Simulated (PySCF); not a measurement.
Gas-phase reaction: 2 SiH3 → Si2H6

Computed with PySCF and rigid-rotor harmonic-oscillator thermochemistry at 1 bar. † marks an energy on the PBE0/def2-TZVP geometry and frequencies. MP2 freezes the core. Open shells (unrestricted): SiH3 (multiplicity 2); the rest are closed-shell singlets. B3LYP is the form with VWN-RPA correlation. MP2 isn't extrapolated to the basis-set limit.

MP2/def2-TZVPP† gives ΔH°(298 K) = -310 kJ.

### Question
What do B3LYP/def2-TZVP†, PBE0/def2-SVP†, PBE/def2-TZVP† give?

### Answer
B3LYP/def2-TZVP†: -297 kJ; PBE0/def2-SVP†: -305 kJ; PBE/def2-TZVP†: -304 kJ. For scale, ΔH°(298 K) is -310 kJ at this level, -324 kJ at ωB97M-V/def2-TZVP†, and runs from -349 to -227 kJ over the 19 levels computed.
